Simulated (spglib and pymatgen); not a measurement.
Space group R-3m, hexagonal axes (No. 166); a = b = 4.236 Å, c = 21.975 Å, α = β = 90.00°, γ = 120.00°

```json
[
 {"atom": "K", "site": "3b", "symmetry": "-3m", "x": "0.0000", "y": "0.0000", "z": "0.5000"},
 {"atom": "Ce", "site": "3a", "symmetry": "-3m", "x": "0.0000", "y": "0.0000", "z": "0.0000"},
 {"atom": "S", "site": "6c", "symmetry": "3m", "x": "0.0000", "y": "0.0000", "z": "0.2639"}
]
```

Question: Do the factor-group analysis of the Γ-point phonons.

Answer: Point group -3m, 4 atoms in the primitive cell, 12 modes. Γ = A1g + Eg + 3A2u + 3Eu. Acoustic: A2u + Eu. IR active: 2A2u + 2Eu. Raman active: A1g + Eg. Silent: none. (Labels as in phonopy's character tables, standard setting.)

Coordinates from mp-7329 of the Materials Project (computed, not measured). Analysis: spglib and pymatgen, 0.01 Å.
